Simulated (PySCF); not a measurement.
Gas-phase reaction: 2 NH3 = N2H2 + 2 H2

Computed with PySCF and rigid-rotor harmonic-oscillator thermochemistry at 1 bar. Table values come from the NASA 1993 polynomials. † marks an energy on the PBE0/def2-TZVP geometry and frequencies; other levels use their own. MP2 and CCSD(T) freeze the core. 6-31G* has spherical d functions here. All species are closed-shell singlets. MP2 isn't extrapolated to the basis-set limit; its ΔH°(298 K) is 271.8 kJ in def2-SVP and 301.2 kJ in def2-TZVPP. CCSD(T) isn't extrapolated to the basis-set limit; its ΔH°(298 K) is 254.2 kJ in def2-SVP and 284.3 kJ in def2-TZVPP. The harmonic model lacks anharmonicity and excited electronic states, which grow with temperature; levels with a mode under 35 cm⁻¹ are left out. The table's entry may be an old estimate for N2H2 (not checked at source).

log10 K (1 bar standard state):

| T (K) | table | CCSD(T)/def2-SVP† | HF/6-31G* | M06-2X/def2-TZVP† | MP2/def2-TZVPP† | PBE/def2-TZVP† |
|---|---|---|---|---|---|---|
| 500 | -26.7 | -21.5 | -22.9 | -24.4 | -26.4 | -23.6 |
| 600 | -21.3 | -17.0 | -18.1 | -19.4 | -21.1 | -18.7 |
| 1000 | -10.5 | -7.9 | -8.5 | -9.3 | -10.3 | -8.9 |
| 1400 | -5.7 | -3.9 | -4.3 | -4.9 | -5.6 | -4.6 |
| 2000 | -2.1 | -0.9 | -1.1 | -1.6 | -2.1 | -1.4 |
Ten kJ in ΔG° is worth 1.04 decades in K at 500 K and 0.26 at 2000 K.
